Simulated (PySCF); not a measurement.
Gas-phase reaction: InCl₃ + 3 HCl = InH₃ + 6 Cl

Method: PySCF energies plus ideal-gas RRHO corrections (1 bar). † marks an energy on the PBE0/def2-TZVP geometry and frequencies. CCSD(T) freezes the core. Open shells (unrestricted): Cl (multiplicity 2); the rest are closed-shell singlets. Spin-orbit splitting is ignored; it lowers the true energy and changes the entropy of Cl. In: scalar-relativistic def2 core potential, no spin-orbit coupling. InH₃: computed as isolated molecules; such fragments, hydroxides, amides, oligomers or adducts are transient or little studied in the gas. CCSD(T) isn't extrapolated to the basis-set limit.

```csv
level,"ΔH°(298 K), kJ"
CCSD(T)/def2-TZVPP†,1529
HF/def2-TZVP†,1138
PBE0/def2-SVP†,…
r2SCAN/def2-TZVP†,1589
LDA/def2-TZVP†,…
```

Q: Complete the blanks.

A: 
- PBE0/def2-SVP†, ΔH°(298 K), kJ: 1543
- LDA/def2-TZVP†, ΔH°(298 K), kJ: 1822
